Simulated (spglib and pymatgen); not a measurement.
# MoF$_{3}$ in R-3c

Space group R-3c, hexagonal axes (No. 167); a = 5.143 Å, b = 5.143 Å, c = 14.493 Å, α = 90.00°, β = 90.00°, γ = 120.00°

| atom | site | symmetry | x | y | z |
|---|---|---|---|---|---|
| Mo | 6b | -3. | 0.0000 | 0.0000 | 0.0000 |
| F | 18e | .2 | 0.3523 | 0.3523 | 0.2500 |

### Question
Decompose the zone-centre vibrations into irreducible representations and say which are IR or Raman active.

### Answer
Point group -3m, 8 atoms in the primitive cell, 24 modes. Γ = A1g + 2A2g + 3Eg + 2A1u + 3A2u + 5Eu. Acoustic: A2u + Eu. IR active: 2A2u + 4Eu. Raman active: A1g + 3Eg. Silent: 2A2g + 2A1u. (Labels as in phonopy's character tables, standard setting.)

### Question
State what symmetry allows for the dielectric, piezoelectric and elastic tensors.

### Answer
```
Quantity                                                                                              Result
------------------------  ----------------------------------------------------------------------------------
Point group                                                                                              -3m
Centre of inversion                                                                                      yes
Chiral (Sohncke) group                                                                                    no
Spontaneous polarisation                                                                           forbidden
Dielectric tensor                                                      2 independent; non-zero ε11, ε22, ε33
Piezoelectric tensor                                                                                all zero
Elastic tensor            6 independent; non-zero C11, C12, C13, C14, C22, C23, C24, C33, C44, C55, C56, C66
```

(Cartesian frame: a along x, b in the xy plane; Voigt indices.)

Coordinates from mp-557539 of the Materials Project (computed, not measured). By spglib and pymatgen, symprec 0.01 Å.
